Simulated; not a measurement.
Below: the J_ij of 1 ML Ni on Ru(0001), hcp site, 2 substrate layers.

Level of theory: PBE; plane-wave spin-polarised DFT, collinear, PAW, exchange couplings from one run's states; PAW set soft_1. Settings: cutoff 420 eV, 14×14×1 k-mesh, Fermi-Dirac occupations, smearing width 0.15 eV, search for lower states off, 24×24×1 mesh for the sums, bands up to c50, rigid moments, PAW set soft 1, starting moments 0 0 0.4 μB. The run is spin-polarised, with a total moment of 0.47 μB a cell. The program's warnings: stability check not made and structure snapped to symmetry. Functional: PBE. The state is ferromagnetic and need not be the lowest. Couplings at rigid moments, which can miss size and sign. The program's own search for lower states was off in the run that this rests on.

Table of the J_ij, nearest shells first. Convention: E = -sum over ordered pairs i != j of J_ij e_i.e_j, unit vectors, each pair twice; J > 0 favours parallel moments.

| from | to | distance (Å) | count | J_ij (meV) |
| --- | --- | --- | --- | --- |
| Ni3 | Ni | 2.71 | 6 | 1.25 |
| Ni3 | Ni | 4.69 | 6 | 0.111 |
| Ni3 | Ni | 5.41 | 6 | 0.0585 |
| Ni3 | Ni | 7.16 | 12 | 0.0394 |

In doubt: couplings from runs with rigid moments are approximate, which bears on exchange couplings and what follows from them.

Q: What are the main numbers here, and why do they look so?

The largest J_ij, 1.25 meV, joins Ni and Ni at 2.71 Å; values above a tenth of it reach out to 2.71 Å. The strongest coupling is positive, which favours parallel moments, and the two atoms that it joins are parallel in this run.

Wall times in the study that this comes from, which may hold more runs than are used here (NiRu2, 3 atoms, k-mesh 14×14×1), all on 4 threads of Arm Neoverse V2, shared host:

| run | level | cutoff | runs | wall time |
| --- | --- | --- | --- | --- |
| SCF | PBE, spin-polarised | 420 eV | 1 | 6.7 s |
| SCF, exchange couplings and bands, from a saved state | PBE, spin-polarised | 420 eV | 4 | 46 s to 4.9 min each |
| SCF and magnetic anisotropy, from a saved state | PBE, spin-polarised | 420 eV | 1 | 66 s |
| SCF, exchange couplings and bands, from a saved state | PBEsol, spin-polarised | 420 eV | 1 | 4.9 min |
| SCF, exchange couplings and bands, from a saved state | RPBE, spin-polarised | 420 eV | 1 | 4.9 min |
| SCF, exchange couplings and bands, from a saved state | PBE+U, spin-polarised | 420 eV | 1 | 4.1 min |
| SCF, exchange couplings and bands, from a saved state | r2SCAN, spin-polarised | 500 eV | 1 | 95 s |

Each time is that of one step. Some steps read the files of earlier runs, which need not all be listed here.

[Hosts, paths, dates, database ids (printed as entryN), source tags and the programs' standing remarks are cut or masked in the printed files.]

[Where a cell is said to come from a database of computed structures, the database is the Materials Project.]
